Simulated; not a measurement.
Species: C3H4O, SMILES `C=CC=O` (C–C–C–O torsion 180°) (charge 0, multiplicity 1).

Problem. Give a relaxed geometry from B3LYP-D3(BJ)/def2-TZVP.

Solution. One answer among several that fit: the end point of this relaxation, one of several conformers (outside a Z-matrix the atoms follow the SMILES, hydrogens last).
Cartesian coordinates (Å) in one orientation:
```xyz
8

C     -1.217    -0.078     0.073
C      0.025    -0.295    -0.356
C      1.182     0.261     0.359
O      2.331     0.102     0.023
H     -2.082    -0.479    -0.439
H     -1.404     0.515     0.961
H      0.238    -0.884    -1.241
H      0.927     0.859     1.260
```
